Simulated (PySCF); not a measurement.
Gas-phase reaction: 2 GeHF₃ + 4 H ⇌ Ge₂H₆ + 6 F

Computed with PySCF and rigid-rotor harmonic-oscillator thermochemistry at 1 bar. † marks an energy on the PBE0/def2-TZVP geometry and frequencies; other levels use their own. Open shells (unrestricted): H (multiplicity 2), F (multiplicity 2); the rest are closed-shell singlets. Spin-orbit splitting is ignored; it lowers the true energy and changes the entropy of F. Ge: all electrons, no relativistic terms. GeHF₃: computed as isolated molecules; such fragments, hydroxides, amides, oligomers or adducts are transient or little studied in the gas.

ωB97X-V/def2-TZVP† gives ΔH°(298 K) = 1529 kJ.

Problem. What do PBE0/def2-TZVP, PBE0/def2-SVP†, PBE0/def2-QZVP† give?

Solution. PBE0/def2-TZVP: 1488 kJ; PBE0/def2-SVP†: 1464 kJ; PBE0/def2-QZVP†: 1501 kJ. For scale, ΔH°(298 K) is 1529 kJ at this level, 1525 kJ at ωB97M-V/def2-TZVP†, and runs from 920 to 1924 kJ over the 19 levels computed.
